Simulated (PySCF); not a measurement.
Gas-phase reaction: 2 B2H6 + 2 B + 3 N2 = 2 borazine

Computed with PySCF (xtb for GFN2) and rigid-rotor harmonic-oscillator thermochemistry at 1 bar. † marks an energy on the PBE0/def2-TZVP geometry and frequencies; other levels use their own. MP2 freezes the core. 6-31G* has spherical d functions here. Open shells (unrestricted): B (multiplicity 2); the rest are closed-shell singlets. GFN2 has no spin-polarisation term. Spin-orbit splitting is ignored; it lowers the true energy and changes the entropy of B. B3LYP is the form with VWN-RPA correlation. MP2 isn't extrapolated to the basis-set limit.

```csv
level,"ΔH°(298 K), kJ"
B3LYP/6-31G*,-2248
GFN2-xTB,-3162
HF/6-31G*,[?]
M06-2X/def2-TZVP†,[?]
MP2/def2-TZVPP†,[?]
PBE/def2-SVP,[?]
PBE0/def2-SVP†,-2446
r2SCAN/def2-TZVP†,-2311
LDA/def2-TZVP†,-2670
```

**Question.** Complete the blanks.

**Answer.** 
- HF/6-31G*, ΔH°(298 K), kJ: -2020
- M06-2X/def2-TZVP†, ΔH°(298 K), kJ: -2299
- MP2/def2-TZVPP†, ΔH°(298 K), kJ: -2231
- PBE/def2-SVP, ΔH°(298 K), kJ: -2390
